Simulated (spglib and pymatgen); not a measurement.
Space group Pbam (No. 55); a = 7.385 Å, b = 8.558 Å, c = 5.730 Å, α = 90.00°, β = 90.00°, γ = 90.00°

```csv
atom,site,symmetry,x,y,z
Eu,4g,..m,0.1391,0.1709,0.0000
Mn,4f,..2,0.0000,0.5000,0.2547
Mn,4h,..m,0.4048,0.3518,0.5000
O,4e,..2,0.0000,0.0000,0.2821
O,4g,..m,0.1575,0.4475,0.0000
O,4h,..m,0.1546,0.4325,0.5000
O,8i,1,0.3974,0.2059,0.2529
```

Problem. How many optical modes are there at Γ, of which symmetry, and which show in IR and Raman spectra?

Solution. Point group mmm, 32 atoms in the primitive cell, 96 modes. Γ = 13Ag + 13B1g + 11B2g + 11B3g + 9Au + 9B1u + 15B2u + 15B3u. Acoustic: B1u + B2u + B3u. IR active: 8B1u + 14B2u + 14B3u. Raman active: 13Ag + 13B1g + 11B2g + 11B3g. Silent: 9Au. (Labels as in phonopy's character tables, standard setting.)

Problem. Which tensor components does the point group allow?

Solution. 
| Quantity | Result |
|---|---|
| Point group | mmm |
| Centre of inversion | yes |
| Chiral (Sohncke) group | no |
| Spontaneous polarisation | forbidden |
| Dielectric tensor | 3 independent; non-zero ε11, ε22, ε33 |
| Piezoelectric tensor | all zero |
| Elastic tensor | 9 independent; non-zero C11, C12, C13, C22, C23, C33, C44, C55, C66 |

(Cartesian frame: a along x, b in the xy plane; Voigt indices.)

Structure: Materials Project mp-542392, relaxed with DFT. (spglib and pymatgen; tolerance 0.01 Å.)
